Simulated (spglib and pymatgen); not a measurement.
# Yb₃InS₆ in P2₁2₁2

Space group P2₁2₁2 (No. 18); a = 14.3809 Å, b = 16.1385 Å, c = 3.8780 Å, α = 90.00°, β = 90.00°, γ = 90.00°

```
atom  site  symmetry       x       y       z
----  ----  --------  ------  ------  ------
Yb      4c         1  0.0064  0.2178  0.2532
Yb      4c         1  0.2339  0.6213  0.2352
Yb      4c         1  0.1758  0.3723  0.2453
In      2b       ..2  0.5000  0.0000  0.2456
In      2a       ..2  0.0000  0.0000  0.7172
S       4c         1  0.0999  0.0631  0.2200
S       4c         1  0.3145  0.0006  0.2620
S       4c         1  0.3679  0.3624  0.1775
S       4c         1  0.3677  0.2348  0.2547
S       4c         1  0.6390  0.2465  0.2511
S       4c         1  0.0189  0.6083  0.2499
```

Problem. Do the factor-group analysis of the Γ-point phonons.

Solution. Point group 222, 40 atoms in the primitive cell, 120 modes. Γ = 29A + 29B1 + 31B2 + 31B3. Acoustic: B1 + B2 + B3. IR active: 28B1 + 30B2 + 30B3. Raman active: 29A + 28B1 + 30B2 + 30B3. Silent: none. (Labels as in phonopy's character tables, standard setting.)

Structure: Materials Project mp-1204068, relaxed with DFT. Analysis: spglib and pymatgen, 0.01 Å.
